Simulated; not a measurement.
All values below come from frozen-core CCSD(T)/def2-TZVPP // PBE0-D3(BJ)/def2-TZVP.

Input for the program:
```yaml
crystal:
  periodic: [false, false, false]
  atoms:
    - { symbol: B, position_ang: [1.697147, 0.38335, -0.296853] }
    - { symbol: C, position_ang: [0.614479, -0.583529, -0.779433] }
    - { symbol: C, position_ang: [-0.652416, -0.273661, -0.616559] }
    - { symbol: C, position_ang: [-1.890529, 0.063263, -0.440058] }
    - { symbol: H, position_ang: [2.854996, 0.11676, -0.437022] }
    - { symbol: H, position_ang: [1.376891, 1.410589, 0.223188] }
    - { symbol: H, position_ang: [0.845666, -1.533186, -1.259169] }
    - { symbol: H, position_ang: [-2.418721, -0.210654, 0.466745] }
    - { symbol: H, position_ang: [-2.427526, 0.627063, -1.195071] }
basis:
  gaussian: { orbitals: def2-TZVPP }
correlation:
  method: ccsd_t
```

Output:

```
Functional definition: HF
1148 factors; integrals over basis functions are off by at most 6.8e-4 eV
mean field evaluation 1: about -3839.1025 eV, gradient 2.8e1 eV
mean field evaluation 2: about -3839.1078 eV, gradient 2.8e1 eV
mean field evaluation 4: about -3841.6164 eV, gradient 3.1e0 eV
mean field evaluation 8: about -3841.6605 eV, gradient 9.5e-2 eV
mean field evaluation 16: about -3841.6522 eV, gradient 8.5e-1 eV
mean field -3841.66062505 eV, -141.1784239996 hartree, gradient 3.7e-6 eV, S^2 0.000000; 0 other end points of the search recorded, 0 dependent functions left out
4 core orbitals not correlated
reference -3841.66062505 eV, -141.1784239996 hartree; 10, 10 occupied and 180, 180 virtual orbitals, 1148 factors
second order -15.44372586 eV of doubles, -0.00000000 eV of singles
cycle   1  -15.88869846 eV  change   -4.4e-1 eV  update   9.2e-2
cycle   2  -16.33063215 eV  change   -4.4e-1 eV  update   2.9e-2
cycle   3  -16.42712070 eV  change   -9.6e-2 eV  update   1.4e-2
cycle   4  -16.42224554 eV  change    4.9e-3 eV  update   3.5e-3
cycle   5  -16.42277360 eV  change   -5.3e-4 eV  update   1.4e-3
cycle   6  -16.42303245 eV  change   -2.6e-4 eV  update   3.7e-4
cycle   7  -16.42299209 eV  change    4.0e-5 eV  update   1.3e-4
cycle   8  -16.42304601 eV  change   -5.4e-5 eV  update   4.6e-5
cycle   9  -16.42306221 eV  change   -1.6e-5 eV  update   1.6e-5
perturbative correction -0.77600159 eV, -0.0285175324 hartree
Total energy: -3858.85968885 eV, -141.8104779362 hartree
```

Cost: around 60 core-seconds (rough).
